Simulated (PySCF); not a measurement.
Isomers of C2H5B. Isolated molecules, 0 K electronic values unless said otherwise. One relaxed conformer stands for each flexible species; it need not be the lowest. Strings in code marks are SMILES.

The HOMO from two functionals at the same geometries (B3LYP-D3(BJ)/def2-TZVP), both in PySCF: PBE-D3(BJ)/def2-TZVP and B3LYP-D3(BJ)/def2-TZVP. B3LYP has the VWN-RPA correlation part, as in Gaussian. 

| species | B3LYP-D3(BJ)/def2-TZVP (eV) |
|---|---|
| `[H]/B=C/C` | -6.07 |
| `C=BC` | -5.97 |
| `BC=C` | -8.25 |
| `B1CC1` | -7.23 |

Question: What does PBE-D3(BJ)/def2-TZVP give for each?

Answer: 
- `[H]/B=C/C`: -5.20
- `C=BC`: -5.08
- `BC=C`: -7.47
- `B1CC1`: -6.14
Over these rows, drawn at random from the members with no instability flagged (it was tested for open shells, ions and some series alone), PBE minus B3LYP-D3(BJ): mean +0.91 eV, from +0.78 eV to +1.08 eV.
